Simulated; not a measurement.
```cif
data_Ru4Si8
_chemical_formula_sum 'Si8 Ru4'
_space_group_name_H-M_alt 'I4/mcm'
_space_group_IT_number 140
_space_group_name_Hall '-I 4 2c'
_cell_length_a 5.59962
_cell_length_b 5.59962
_cell_length_c 5.43959
_cell_angle_alpha 90.000
_cell_angle_beta 90.000
_cell_angle_gamma 90.000
loop_
_atom_site_label
_atom_site_type_symbol
_atom_site_symmetry_multiplicity
_atom_site_Wyckoff_symbol
_atom_site_fract_x
_atom_site_fract_y
_atom_site_fract_z
_atom_site_occupancy
Si1 Si 8 h 0.34893 0.15107 0.00000 1
Ru1 Ru 4 a 0.00000 0.00000 0.25000 1
```

Task: Which lines does a powder of this crystal give with Cu Kα1 radiation (λ = 1.54056 Å)?

Result: Simulated powder pattern, Cu Kα1, λ = 1.54056 Å (kinematic, ideal powder, no thermal factors, no anomalous dispersion; the 30 strongest lines at most, above 1 %, up to 2θ = 90°):

```
2θ (°)  I/Imax (%)    hkl
------  ----------  -----
22.44          100  (110)
31.94           42  (200)
32.90          5.7  (002)
39.59           24  (211)
40.19           92  (112)
45.79           25  (220)
46.51           59  (202)
51.57           53  (310)
57.53           19  (222)
62.54           16  (312)
63.27          5.9  (213)
66.77          2.1  (400)
69.00          7.5  (004)
71.41          1.3  (330)
71.55          1.7  (411)
73.58          6.8  (114)
75.93           12  (420)
76.46           19  (402)
78.06          5.9  (204)
80.89           18  (332)
85.26           11  (422)
86.81          7.7  (224)
89.08          6.4  (510)
```

The structure was relaxed: PBE, not spin-polarised, no dispersion term. These elements were put into this structure type; it need not be a real phase. By spglib and pymatgen, symprec 0.01 Å.
